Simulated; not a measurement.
Input (CCSD(T)/def2-SVPD):

Input for the program:
```yaml
crystal:
  periodic: [false, false, false]
  atoms:
    - {symbol: Si, position_ang: [0.00000000, 0.00000000, 0.00000000]}
basis:
  gaussian:
    orbitals: def2-SVPD
total_charge: 1
magnetization: {spin_polarized: true, initial_magnetization: 1}
correlation: {method: ccsd_t, electrons: outside_noble_gas}
scf: {lower_state_search: full}
```

Output:

```
Functional definition: HF
integrals: 0.00 GiB planned
132 factors; integrals over basis functions are off by at most 6.0e-5 eV
mean field: 0.04 GiB planned
mean field evaluation 1: about -7849.5716 eV, gradient 3.8e0 eV
mean field evaluation 2: about -7849.5731 eV, gradient 3.8e0 eV
mean field evaluation 4: about -7849.7482 eV, gradient 2.2e-1 eV
mean field evaluation 8: about -7849.7488 eV, gradient 2.0e-4 eV
mean field evaluation 16: about -7849.7488 eV, gradient 5.7e-3 eV
mean field evaluation 32: about -7849.7597 eV, gradient 1.2e-3 eV
mean field evaluation 64: about -7849.7488 eV, gradient 1.6e-3 eV
mean field evaluation 96: about -7849.7582 eV, gradient 3.3e-1 eV
mean field -7849.74877906 eV, -288.4729468795 hartree, gradient 3.3e-6 eV, S^2 0.763988; 8 other end points of the search recorded, 0 dependent functions left out
5 core orbitals not correlated
reference -7849.74877906 eV, -288.4729468795 hartree; 2, 1 occupied and 17, 18 virtual orbitals, 132 factors
second order -0.98070402 eV of doubles, -0.00000000 eV of singles
coupled cluster: 0.04 GiB planned
cycle   1  -1.29147399 eV  change   -3.1e-1 eV  update   5.7e-2
cycle   2  -1.47209133 eV  change   -1.8e-1 eV  update   2.5e-2
cycle   3  -1.47776846 eV  change   -5.7e-3 eV  update   4.5e-3
cycle   4  -1.48104619 eV  change   -3.3e-3 eV  update   8.5e-4
cycle   5  -1.48004189 eV  change    1.0e-3 eV  update   1.3e-4
cycle   6  -1.48035723 eV  change   -3.2e-4 eV  update   3.7e-5
cycle   7  -1.48027336 eV  change    8.4e-5 eV  update   1.1e-5
cycle   8  -1.48028629 eV  change   -1.3e-5 eV  update   1.9e-6
cycle   9  -1.48028700 eV  change   -7.1e-7 eV  update   3.0e-7
perturbative correction -0.02020660 eV, -0.0007425789 hartree
Total energy: -7851.24927266 eV, -288.5280890024 hartree
```
